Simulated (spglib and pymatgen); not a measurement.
Space group P4/nmm, origin choice 1 (No. 129); a = 4.047 Å, b = 4.047 Å, c = 8.259 Å, α = 90.00°, β = 90.00°, γ = 90.00°

```
atom  site  symmetry       x       y       z
----  ----  --------  ------  ------  ------
Ho      2c       4mm  0.5000  0.0000  0.2732
Se      2c       4mm  0.0000  0.5000  0.3699
Se      2a      -4m2  0.0000  0.0000  0.0000
```

Problem. List all atoms of the conventional cell.

Solution. 6 atoms, in fractional coordinates:

```
atom       x       y       z
----  ------  ------  ------
Ho    0.0000  0.5000  0.7268
Ho    0.5000  0.0000  0.2732
Se    0.0000  0.5000  0.3699
Se    0.5000  0.0000  0.6301
Se    0.0000  0.0000  0.0000
Se    0.5000  0.5000  0.0000
```

Coordinates from mp-1018728 of the Materials Project (computed, not measured). By spglib and pymatgen, symprec 0.01 Å.
